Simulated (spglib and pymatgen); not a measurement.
```cif
data_Pd2Sb4Tb2
_chemical_formula_sum 'Tb2 Sb4 Pd2'
_space_group_name_H-M_alt 'P4/nmm :1'
_space_group_IT_number 129
_space_group_name_Hall 'P 4ab 2ab -1ab'
_cell_length_a 4.49494
_cell_length_b 4.49494
_cell_length_c 9.48304
_cell_angle_alpha 90.000
_cell_angle_beta 90.000
_cell_angle_gamma 90.000
loop_
_space_group_symop_operation_xyz
  'x, y, z'
  '-y+1/2, x+1/2, z'
  '-x, -y, z'
  'y+1/2, -x+1/2, z'
  'x+1/2, -y+1/2, -z'
  '-y, -x, -z'
  '-x+1/2, y+1/2, -z'
  'y, x, -z'
  '-x+1/2, -y+1/2, -z'
  'y, -x, -z'
  'x+1/2, y+1/2, -z'
  '-y, x, -z'
  '-x, y, z'
  'y+1/2, x+1/2, z'
  'x, -y, z'
  '-y+1/2, -x+1/2, z'
loop_
_atom_site_label
_atom_site_type_symbol
_atom_site_symmetry_multiplicity
_atom_site_Wyckoff_symbol
_atom_site_fract_x
_atom_site_fract_y
_atom_site_fract_z
_atom_site_occupancy
Tb1 Tb 2 c 0.50000 0.00000 0.25476 1
Sb1 Sb 2 a 0.00000 0.00000 0.00000 1
Sb2 Sb 2 c 0.00000 0.50000 0.33860 1
Pd1 Pd 2 b 0.50000 0.50000 0.50000 1
```

Decompose the zone-centre vibrations into irreducible representations and say which are IR or Raman active.

Point group 4/mmm, 8 atoms in the primitive cell, 24 modes. Γ = 2A1g + 2B1g + 4Eg + 4A2u + 4Eu. Acoustic: A2u + Eu. IR active: 3A2u + 3Eu. Raman active: 2A1g + 2B1g + 4Eg. Silent: none. (Labels as in phonopy's character tables, standard setting.)

Can this crystal be polar, piezoelectric or chiral, and how many independent tensor components has it?


```
Property                                                                               Result
------------------------  -------------------------------------------------------------------
Point group                                                                             4/mmm
Centre of inversion                                                                       yes
Chiral (Sohncke) group                                                                     no
Spontaneous polarisation                                                            forbidden
Dielectric tensor                                       2 independent; non-zero ε11, ε22, ε33
Piezoelectric tensor                                                                 all zero
Elastic tensor            6 independent; non-zero C11, C12, C13, C22, C23, C33, C44, C55, C66
```

(Cartesian frame: a along x, b in the xy plane; Voigt indices.)

Coordinates from mp-1095192 of the Materials Project (computed, not measured). Analysis: spglib and pymatgen, 0.01 Å.
